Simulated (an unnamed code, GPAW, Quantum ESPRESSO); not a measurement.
**Photoemission of the MXene Zr3N2 with S ends**

What would XPS and angle-resolved spectra of the MXene Zr3N2 with S ends look like?

Main program and level: unnamed code, Quantum ESPRESSO 7.5 and GPAW 26.7.0; DFT, PBE, plane-wave PAW, default files, scalar-relativistic, in the first sound run; inputs show where later runs differ.

## 1. The starting structure

The cell holds 7 atoms: 2 S, 3 Zr and 2 N. Cell: a = 3.300 Å, b = 3.300 Å, c = 22.800 Å, α = 90.0°, β = 90.0°, γ = 120.0°. It derives from Zr3N2. How the cell was made: MXene sheet; termination: S; lattice typed at the start. Regions: L1, 1 atom (1 S); L2, 1 atom (1 Zr); L3, 1 atom (1 N); in, 2 atoms (1 Zr and 1 N); rest, 2 atoms (1 Zr and 1 S). Vacuum lies along c.

## 2. Relaxing the atoms

Levels and vacuum steps follow bond lengths, so the atoms are relaxed first.

File input.yaml:

```yaml
crystal:
  lattice:
    - [3.3, 0.0, 0.0]
    - [-1.65, 2.8578838325, 0.0]
    - [0.0, 0.0, 22.8]
  atoms:
    - { symbol: S, position: [0.666666667, 0.333333333, 0.671052632] }
    - { symbol: Zr, position: [0.333333333, 0.666666667, 0.605263158] }
    - { symbol: "N", position: [0.0, 0.0, 0.552631579] }
    - { symbol: Zr, position: [0.666666667, 0.333333333, 0.5] }
    - { symbol: "N", position: [0.333333333, 0.666666667, 0.447368421] }
    - { symbol: Zr, position: [0.0, 0.0, 0.394736842] }
    - { symbol: S, position: [0.666666667, 0.333333333, 0.328947368] }
kpoints:
  mp_grid: { grid: [12, 12, 1] }
scf:
  occupations: { method: fermi_dirac, width: 0.05 }
  n_extra_bands: 8
hamiltonian:
  xc: pbe
  pseudopotentials: { kind: paw }
output:
  forces: true
  write_potential: true
  volumetric_format: []
relax:
  f_tol: 0.03
  max_steps: 45
  cell: { fix: [c, alpha, beta] }
```

The run is started by

```bash
$ dft run input.yaml --threads 8 --pin off --max-ram 22528MiB --backend cpu --events-out ev --progress --plain --runs-dir out
```

Numbers of over 12 decimals in the logs are rounded to 6 here.

Log:

```text
scf.n_extra_bands = 8 over 29 filled bands (N_el = 58.0): the run solves 37 bands
Engine: dft, aarch64-unknown-linux-gnu
Pseudopotentials: kind: paw
Pseudopotential: S, paw, valence charge 6, recommended cutoff 420 eV (normal), S.paw
Pseudopotential: Zr, paw, valence charge 12, recommended cutoff 420 eV (normal), Zr.paw
Pseudopotential: N, paw, valence charge 5, recommended cutoff 420 eV (normal), N.paw
Functional definition: PBE
  parameter kappa = 0.804
  parameter beta = 0.066725
  exchange = pbe_x(kappa = kappa, mu = beta*pi^2/3)
  correlation = pbe_c(beta = beta)
Crystal: 7 atoms, lattice volume = 215.027 Å³
Basis set: ecut = 420 eV, 4253 PW (Γ), exchange–correlation on 48×48×320 points (8 copies of the dense FFT grid, shifted against one another)
Bands: 37, of which v1, the nominal top of the filled ones, is band 29 counted from 1 (28 counted from 0)
Symmetry: 12 space group operations
Space group: P-3m1 (ITA 164), of the structure as read, at distance tolerance 6.0e-5 Å
k-points: 19 of 144
Non-local potential: S, projectors of the file, l = 0: 2, l = 1: 2, l = 2: 2
Non-local potential: Zr, projectors of the file, l = 0: 3, l = 1: 2, l = 2: 2, l = 3: 2
Non-local potential: N, projectors of the file, l = 0: 2, l = 1: 2, l = 2: 1
PAW form: soft (Blöchl's): semilocal exchange-correlation on the pseudo side does not see the compensation charge
PAW one-centre angular grid: S, 110 points (default); XC on 64 Gauss nodes
PAW one-centre angular grid: Zr, 590 points (default); XC on 64 Gauss nodes
PAW one-centre angular grid: N, 110 points (default); XC on 64 Gauss nodes
Initial density: superposition of atomic densities (neutral atoms: chi_scale 0, normalization atom), corrected by the library's trained network
Initial wavefunctions: pseudopotential atomic-orbital guess
Functional: x = pbe(κ = 0.804, μ = 0.219515), c = pbe(β = 0.066725)
SCF iter   1: F=—  HF=-15133.825323 eV  |F-HF|=—  |Δ(HF+E_count)|=         —  Δρ=3.10e-3  dr2=1.40e-1  ethr=1.77e-3  ⟨swp⟩=8.4  Hψ=3598  notcnv=0  defer=7
preconditioner: auto → LDOS  [metal: Δε(μ)=0.116 eV  Ē_g=8.832 eV  σ=0.050 eV  W_gap=0.46  n_scr=14 (ndim 8)  ℏωp=14.8 eV  f_vac=0.520  D(μ)=1.72/eV (n_scr^D=8)  β→1.0]
SCF iter   2: F=—  HF=-15133.818102 eV  |F-HF|=—  |Δ(HF+E_count)|=   7.22e-3  Δρ=2.16e-3  dr2=5.34e-2  ethr=2.42e-4  ⟨swp⟩=4.1  Hψ=1423  notcnv=0  defer=29
SCF iter   3: F=—  HF=-15133.810789 eV  |F-HF|=—  |Δ(HF+E_count)|=   7.31e-3  Δρ=6.72e-4  dr2=4.77e-3  ethr=9.20e-5  ⟨swp⟩=2.2  Hψ=1016  notcnv=0  defer=29
SCF iter   4: F=—  HF=-15133.810227 eV  |F-HF|=—  |Δ(HF+E_count)|=   5.62e-4  Δρ=1.91e-4  dr2=1.34e-4  ethr=8.22e-6  ⟨swp⟩=2.6  Hψ=1018  notcnv=0  defer=29
SCF iter   5: F=—  HF=-15133.810220 eV  |F-HF|=—  |Δ(HF+E_count)|=   6.70e-6  Δρ=5.49e-5  dr2=6.96e-6  ethr=2.31e-7  ⟨swp⟩=2.4  Hψ=1137  notcnv=0  defer=29
SCF iter   6: F=—  HF=-15133.809970 eV  |F-HF|=—  |Δ(HF+E_count)|=   2.49e-4  Δρ=1.30e-5  dr2=3.76e-7  ethr=1.20e-8  ⟨swp⟩=2.3  Hψ=1272  notcnv=0  defer=29
SCF iter   7: F=-15133.809971 eV  HF=-15133.809971 eV  |F-HF|=2.61e-8  |Δ(HF+E_count)|=   7.88e-8  Δρ=4.44e-6  dr2=5.87e-8  ethr=1.72e-10  ⟨swp⟩=12.0  Hψ=6101  notcnv=0
SCF 1 converged in 7 iterations: F = -15133.809971 eV  dr2 = 5.87e-8
  greatest PAW one-centre occupation: 0.996 electrons in one spin orbital (limit 2), on the Zr atom at site 3 (counted from 0), in its partial waves of l = 0
relax step   1: F+E_penalty+E_count = -15133.80997058 eV  Δ(F+E_penalty+E_count) = +0.000e0 eV  max|allowed force component| = 2.225e0 eV/Å  Δτ_max = 0.0000 Å  P = +11.350 GPa  Ω = 215.027 Å³  fix = [c, alpha, beta]  reactions: c +13.049 GPa  (7 SCF iters, dr2 threshold 1.00e-7 eV, accepted)
Crystal: 7 atoms, lattice volume = 228.597 Å³
Basis set: ecut = 420 eV, 4469 PW (Γ), exchange–correlation on 48×48×320 points (8 copies of the dense FFT grid, shifted against one another)
Initial density: handed on by an earlier stage of this run
Initial wavefunctions: those handed on with the density
SCF iter   1: F=—  HF=-15134.960130 eV  |F-HF|=—  |Δ(HF+E_count)|=         —  Δρ=1.45e-2  dr2=2.06e0  ethr=3.10e-3  ⟨swp⟩=8.8  Hψ=3072  notcnv=0
preconditioner: auto → LDOS  [metal: Δε(μ)=0.036 eV  Ē_g=8.441 eV  σ=0.050 eV  W_gap=0.17  n_scr=32 (ndim 8)  ℏωp=14.3 eV  f_vac=0.504  D(μ)=2.34/eV (n_scr^D=8)  β→1.0]
SCF iter   2: F=—  HF=-15134.911239 eV  |F-HF|=—  |Δ(HF+E_count)|=   4.89e-2  Δρ=1.21e-2  dr2=1.56e0  ethr=3.10e-3  ⟨swp⟩=3.5  Hψ=1366  notcnv=0  defer=26
SCF iter   3: F=—  HF=-15134.712738 eV  |F-HF|=—  |Δ(HF+E_count)|=   1.99e-1  Δρ=2.07e-3  dr2=4.63e-2  ethr=2.69e-3  ⟨swp⟩=2.4  Hψ=1072  notcnv=0  defer=24
SCF iter   4: F=—  HF=-15134.704516 eV  |F-HF|=—  |Δ(HF+E_count)|=   8.22e-3  Δρ=5.16e-4  dr2=1.69e-3  ethr=7.98e-5  ⟨swp⟩=2.7  Hψ=1209  notcnv=0  defer=25
SCF iter   5: F=—  HF=-15134.704577 eV  |F-HF|=—  |Δ(HF+E_count)|=   6.05e-5  Δρ=1.17e-4  dr2=2.64e-5  ethr=2.91e-6  ⟨swp⟩=2.4  Hψ=966  notcnv=0  defer=24
SCF iter   6: F=—  HF=-15134.704410 eV  |F-HF|=—  |Δ(HF+E_count)|=   1.67e-4  Δρ=3.08e-5  dr2=1.62e-6  ethr=4.55e-8  ⟨swp⟩=2.7  Hψ=1346  notcnv=0  defer=24
SCF iter   7: F=-15134.704411 eV  HF=-15134.704411 eV  |F-HF|=3.12e-8  |Δ(HF+E_count)|=   8.66e-7  Δρ=8.18e-6  dr2=1.75e-7  ethr=1.21e-9  ⟨swp⟩=12.0  Hψ=5990  notcnv=0
SCF 2 converged in 7 iterations: F = -15134.704411 eV  dr2 = 1.75e-7
relax step   2: F+E_penalty+E_count = -15134.70441108 eV  Δ(F+E_penalty+E_count) = -8.944e-1 eV  max|allowed force component| = 2.296e-1 eV/Å  Δτ_max = 0.1946 Å  P = +0.629 GPa  Ω = 228.597 Å³  energy of the carried Pulay correction = -7.355e-3 eV  fix = [c, alpha, beta]  reactions: c +1.657 GPa  (7 SCF iters, dr2 threshold 7.00e-7 eV, accepted)
Crystal: 7 atoms, lattice volume = 221.090 Å³
Basis set: ecut = 420 eV, 4361 PW (Γ), exchange–correlation on 48×48×320 points (8 copies of the dense FFT grid, shifted against one another)
iter 1 solved again at ethr=6.32e-4 eV; its pass at ethr=3.10e-3 eV (dr2=3.66e-1 eV) is discarded
SCF iter   1: F=—  HF=-15134.733929 eV  |F-HF|=—  |Δ(HF+E_count)|=         —  Δρ=8.08e-3  dr2=3.67e-1  ethr=6.32e-4  ⟨swp⟩=2.2  Hψ=4213  notcnv=0
preconditioner: auto → LDOS  [metal: Δε(μ)=0.090 eV  Ē_g=8.417 eV  σ=0.050 eV  W_gap=0.41  n_scr=20 (ndim 8)  ℏωp=14.6 eV  f_vac=0.489  D(μ)=2.78/eV (n_scr^D=10)  β→1.0]
SCF iter   2: F=—  HF=-15134.688302 eV  |F-HF|=—  |Δ(HF+E_count)|=   4.56e-2  Δρ=2.83e-3  dr2=2.71e-2  ethr=6.32e-4  ⟨swp⟩=3.4  Hψ=1145  notcnv=0  defer=2
SCF iter   3: F=—  HF=-15134.685752 eV  |F-HF|=—  |Δ(HF+E_count)|=   2.55e-3  Δρ=1.02e-3  dr2=7.43e-3  ethr=4.68e-5  ⟨swp⟩=2.6  Hψ=1231  notcnv=0  defer=3
SCF iter   4: F=—  HF=-15134.684998 eV  |F-HF|=—  |Δ(HF+E_count)|=   7.54e-4  Δρ=3.27e-4  dr2=3.81e-4  ethr=1.28e-5  ⟨swp⟩=2.4  Hψ=930  notcnv=0  defer=3
SCF iter   5: F=—  HF=-15134.684822 eV  |F-HF|=—  |Δ(HF+E_count)|=   1.76e-4  Δρ=8.73e-5  dr2=4.81e-5  ethr=6.57e-7  ⟨swp⟩=2.1  Hψ=1079  notcnv=0  defer=3
SCF iter   6: F=—  HF=-15134.684820 eV  |F-HF|=—  |Δ(HF+E_count)|=   2.46e-6  Δρ=1.93e-5  dr2=1.12e-6  ethr=8.30e-8  ⟨swp⟩=2.0  Hψ=905  notcnv=0  defer=3
SCF iter   7: F=-15134.684820 eV  HF=-15134.684820 eV  |F-HF|=1.14e-7  |Δ(HF+E_count)|=   1.82e-7  Δρ=5.45e-6  dr2=6.39e-8  ethr=1.21e-9  ⟨swp⟩=12.0  Hψ=5954  notcnv=0
SCF 3 converged in 7 iterations: F = -15134.684820 eV  dr2 = 6.39e-8
  greatest PAW one-centre occupation: 0.995 electrons in one spin orbital (limit 2), on the Zr atom at site 5 (counted from 0), in its partial waves of l = 0
relax step   3: F+E_penalty+E_count = -15134.68482014 eV  Δ(F+E_penalty+E_count) = +1.959e-2 eV  max|allowed force component| = 2.250e-1 eV/Å  Δτ_max = 0.1561 Å  P = +0.476 GPa  Ω = 221.090 Å³  energy of the carried Pulay correction = -3.342e-3 eV  fix = [c, alpha, beta]  (7 SCF iters, dr2 threshold 7.00e-7 eV, rejected (line search))
[...]
relax step   4: F+E_penalty+E_count = -15134.72915075 eV  Δ(F+E_penalty+E_count) = -2.474e-2 eV  max|allowed force component| = 4.016e-2 eV/Å  Δτ_max = 0.0693 Å  P = -0.016 GPa  Ω = 226.787 Å³  energy of the carried Pulay correction = -6.400e-3 eV  fix = [c, alpha, beta]  reactions: c -0.069 GPa  (10 SCF iters, accepted)
[...]
relax step   5: F+E_penalty+E_count = -15134.72930963 eV  Δ(F+E_penalty+E_count) = -1.589e-4 eV  max|allowed force component| = 8.354e-3 eV/Å  Δτ_max = 0.0027 Å  P = -0.009 GPa  Ω = 226.870 Å³  energy of the carried Pulay correction = -6.444e-3 eV  fix = [c, alpha, beta]  reactions: c -0.047 GPa  (5 SCF iters, dr2 threshold 1.01e-7 eV, accepted)
[...]
relax step   6: F+E_penalty+E_count = -15134.73781775 eV  Δ(F+E_penalty+E_count) = -8.508e-3 eV  max|allowed force component| = 8.677e-3 eV/Å  Δτ_max = 0.0000 Å  P = +0.044 GPa  Ω = 226.870 Å³  fix = [c, alpha, beta]  reactions: c -0.017 GPa  stress off target by 7.40e-2 GPa on what of the cell is left free  SCF on the basis re-selected at this cell (its energy is not comparable with the rows above)  (6 SCF iters)
[...]
relax step   7: F+E_penalty+E_count = -15134.73769534 eV  Δ(F+E_penalty+E_count) = +1.224e-4 eV  max|allowed force component| = 1.185e-2 eV/Å  Δτ_max = 0.0033 Å  P = -0.019 GPa  Ω = 227.228 Å³  energy of the carried Pulay correction = -1.876e-4 eV  fix = [c, alpha, beta]  reactions: c -0.005 GPa  (5 SCF iters, dr2 threshold 1.37e-8 eV, accepted)
iter 1 solved again at ethr=9.99e-7 eV; its pass at ethr=3.10e-3 eV (dr2=5.79e-4 eV) is discarded
SCF iter   1: F=—  HF=-15134.738041 eV  |F-HF|=—  |Δ(HF+E_count)|=         —  Δρ=4.22e-6  dr2=1.83e-8  ethr=9.99e-7  ⟨swp⟩=3.9  Hψ=5552  notcnv=0
eigensolver tolerance schedule: the retry pair's looser diagonalisation over-reported the residual by 31740.64 of it (diagonalisation noise at an unbounded share of the residual, at the tolerance the schedule requests for it); recorded, not acted on — ethr = c·dr2/N_el stays at c = 1.0e-1
preconditioner: auto → LDOS  [metal: Δε(μ)=0.062 eV  Ē_g=8.288 eV  σ=0.050 eV  W_gap=0.29  n_scr=32 (ndim 8)  ℏωp=14.4 eV  f_vac=0.501  D(μ)=2.53/eV (n_scr^D=10)  β→1.0]
SCF iter   2: F=—  HF=-15134.737876 eV  |F-HF|=—  |Δ(HF+E_count)|=   1.64e-4  Δρ=2.35e-6  dr2=1.47e-8  ethr=3.15e-11  ⟨swp⟩=4.8  Hψ=2314  notcnv=0
SCF iter   3: F=—  HF=-15134.737876 eV  |F-HF|=—  |Δ(HF+E_count)|=   3.74e-8  Δρ=6.51e-7  dr2=4.92e-10  ethr=2.54e-11  ⟨swp⟩=2.0  Hψ=988  notcnv=0
SCF iter   4: F=—  HF=-15134.737876 eV  |F-HF|=—  |Δ(HF+E_count)|=   3.20e-8  Δρ=1.69e-7  dr2=1.11e-10  ethr=1.00e-12  ⟨swp⟩=3.0  Hψ=1540  notcnv=0
SCF iter   5: F=-15134.737876 eV  HF=-15134.737876 eV  |F-HF|=3.82e-11  |Δ(HF+E_count)|=   1.86e-9  Δρ=5.45e-8  dr2=1.75e-11  ethr=1.00e-12  ⟨swp⟩=10.6  Hψ=4144  notcnv=0
SCF 8 converged in 5 iterations: F = -15134.737876 eV  dr2 = 1.75e-11
relax step   8: F+E_penalty+E_count = -15134.73787643 eV  Δ(F+E_penalty+E_count) = -1.811e-4 eV  max|allowed force component| = 1.181e-2 eV/Å  Δτ_max = 0.0000 Å  P = -0.019 GPa  Ω = 227.228 Å³  fix = [c, alpha, beta]  reactions: c -0.005 GPa  stress off target by 2.58e-2 GPa on what of the cell is left free  SCF on the basis re-selected at this cell (its energy is not comparable with the rows above)  (5 SCF iters)
basis re-selected at this cell: Δ(F+E_penalty+E_count) = -1.811e-4 eV, ΔP = +0.001 GPa vs the last step (what re-selecting the basis moved, of the pressure what is left beyond the Pulay correction that the steps carried, after the strain that the cell walked since its last selection, with what the two solves' SCF thresholds leave and, on support functions, any second-order correction that the steps lacked; it is no m [...]
WARN: The output density's exchange-correlation potential varies sharply where the density is thin. Do not read a vacuum level from v_tot or v_xc, or from such a field of the output density. On a cell that repeats whose density bears no net charge and no dipole along the vacuum's axis use v_es (v_loc + v_h of the components); under efield.dipole_correction with no amplitude use v_es + v_field, which holds any externa [...]
SCF converged after 5 iterations
Free energy (F): -15134.737876 eV
Harris-Foulkes:  -15134.737876 eV  (|F-HF|=3.82e-11)
Internal energy: -15134.718004 eV  (E = F + TS)
E sigma→0 (E₀):  -15134.727940 eV
Entropy (-TS):   -0.019873 eV (-2.839 meV/atom)
Fermi energy:    3.217558 eV
--- Per-component energies (eV) ---
  E_band       = -806.220314
  E_kinetic    = 1478.417807
  E_local      = -44442.954785  (includes V_loc(G=0)·N_el)
  E_nonlocal   = 381.618200
  E_hartree    = 21484.841019
  E_xc         = -804.612813
  E_vxc        = -907.388168  (∫ρ·V_xc dr)
  E_paw        = -10314.476888  (= ΣΔE_a)
  E_vpaw       = -285.596208  (= ΣTr[D̂ρ^β])
  E_aug_tail   = 0.000252  (compensation charges beyond the density's cutoff)
  E_ewald      = 17082.449204
  E_smearing   = -0.019873  (= −TS)
  E_closure    = -0.000000  (closes the sum)
  Σ components = -15134.737876   (vs F -15134.737876, Δ=0.00e0)
--- Forces (eV/Å), atoms counted from 1 ---
  atom   1  S     -0.00000000    -0.00000000     0.00742686
  atom   2  Zr     0.00000000     0.00000000    -0.01180916
  atom   3  N      0.00000000     0.00000000    -0.00246952
  atom   4  Zr     0.00000000    -0.00000000     0.00000000
  atom   5  N      0.00000000    -0.00000000     0.00246952
  atom   6  Zr     0.00000000    -0.00000000     0.01180916
  atom   7  S      0.00000000     0.00000000    -0.00742686
  max |Σ_I F_I| component: 9.25e-18 eV/Å
--- Stress (GPa, compression-positive) ---
       -0.025839      -0.000000       0.000000
        0.000000      -0.025839      -0.000000
        0.000000      -0.000000      -0.004743
  P = ⅓ Tr σ = -0.0188 GPa (-0.188 kbar)
--- Band table (eV; the first three rows and the last of 19) ---
  k-point 0: bands = [... 25 lower, 1.7931, 2.3245, 2.3245, 3.1492, 3.1492, 3.6481, 4.3086, 4.4158, ... 4 higher]
  k-point 1: bands = [... 25 lower, 1.7742, 1.8523, 2.0590, 3.0469, 3.4355, 3.7268, 4.3272, 4.5808, ... 4 higher]
  k-point 2: bands = [... 25 lower, 1.5494, 1.5949, 1.7788, 2.5441, 3.8582, 3.9429, 4.2341, 5.0960, ... 4 higher]
  k-point 18: bands = [... 25 lower, 0.2102, 0.4123, 0.4434, 4.0563, 4.1118, 4.1118, 5.2346, 5.7502, ... 4 higher]
--- Relaxed structure (6 steps of the walk, 5 accepted, 2 SCFs on fresh bases) ---
  F+E_penalty+E_count = -15134.73787643 eV   max|allowed force component| = 1.181e-2 eV/Å   (the final SCF, on the basis selected at the relaxed cell)
  cell:  # Å, volume = 227.2285 Å³
    - [3.392334, 0.0, 0]
    - [-1.696167, 2.937847, 0]
    - [0, 0, 22.8]
  atoms:
    - { symbol: S, position: [0.666667, 0.333333, 0.682396] }
    - { symbol: Zr, position: [0.333333, 0.666667, 0.612447] }
    - { symbol: N, position: [1.4593004436042142e-17, -2.9077269684870345e-17, 0.557538] }
    - { symbol: Zr, position: [0.666667, 0.333333, 0.500000] }
    - { symbol: N, position: [0.333333, 0.666667, 0.442462] }
    - { symbol: Zr, position: [8.410664868212852e-18, -2.9077269684870345e-17, 0.387553] }
    - { symbol: S, position: [0.666667, 0.333333, 0.317604] }
```

It took 12 s on 8 threads of Arm Neoverse V1, shared host; peak memory 0.93 GiB.

Relaxation path:

```
step  energy less that of the first step (eV)  largest force component (eV/Å)  pressure (GPa)  volume (Å³)
   1                                   0.0000                          2.2248           11.35       215.03
   2                                  -0.8944                          0.2296            0.63       228.60
   3                                  -0.8748                          0.2250            0.48       221.09
   4                                  -0.9192                          0.0402           -0.02       226.79
   5                                  -0.9193                          0.0084           -0.01       226.87
  6*                                  -0.9278                          0.0087            0.04       226.87
   7                                  -0.9277                          0.0118           -0.02       227.23
  8*                                  -0.9279                          0.0118           -0.02       227.23
```

Relaxation steps marked * repeat the geometry before them on a plane-wave basis chosen anew for their cell, so energy and pressure can jump there. Relaxation step 3 was tried and not accepted.

The run keeps the 12 symmetry operations that it works with, so distortions that break them were not tested.

```
cell as run  before  after  change
      a (Å)   3.300  3.392  +2.8 %
      b (Å)   3.300  3.392  +2.8 %
```

The atoms that moved most (Å, along periodic axes as changes of fractional coordinates times the final cell, across vacuum about the mean position):

```
atom     dx     dy      dz  length
  S7  0.000  0.000  -0.259   0.259
  S1  0.000  0.000   0.259   0.259
 Zr6  0.000  0.000  -0.164   0.164
 Zr2  0.000  0.000   0.164   0.164
  N5  0.000  0.000  -0.112   0.112
  N3  0.000  0.000   0.112   0.112
```

Final coordinates:

```cif
data_structure
_symmetry_space_group_name_H-M 'P 1'
_symmetry_Int_Tables_number 1
_cell_length_a 3.3923
_cell_length_b 3.3923
_cell_length_c 22.8000
_cell_angle_alpha 90.000
_cell_angle_beta 90.000
_cell_angle_gamma 120.000
_cell_volume 227.23
loop_
_atom_site_label
_atom_site_type_symbol
_atom_site_fract_x
_atom_site_fract_y
_atom_site_fract_z
_atom_site_occupancy
S1 S 0.66667 0.33333 0.68240 1
Zr2 Zr 0.33333 0.66667 0.61245 1
N3 N 0.00000 0.00000 0.55754 1
Zr4 Zr 0.66667 0.33333 0.50000 1
N5 N 0.33333 0.66667 0.44246 1
Zr6 Zr 0.00000 0.00000 0.38755 1
S7 S 0.66667 0.33333 0.31760 1
```

This step gave:

```yaml
free_energy: -15134.7379 eV
energy_at_zero_smearing: -15134.7279 eV
smearing_term_ts: 0.01987 eV
fermi_energy: 3.218 eV
symmetry_operations: 12
pressure: -0.01881 GPa
work_function_upper_face: 5.703 eV
work_function_lower_face: 5.703 eV
```

The relaxation ends with a largest force component of 0.012 eV/Å.

(Part 1 of 8 ends here.)

[Logs are printed without paths, hosts, clocks, repeated set-up lines and the standing remarks that a program may print on its own settings, such as how far it seeks lower states.]

[Hosts, paths, dates, database ids (printed as entryN), source tags and the programs' standing remarks are cut or masked in the printed files.]

[Maps of the electrostatic potential energy from the unnamed code leave out the sawtooth potential of an applied field or a dipole correction, so their vacuum need not be flat; work functions include it.]
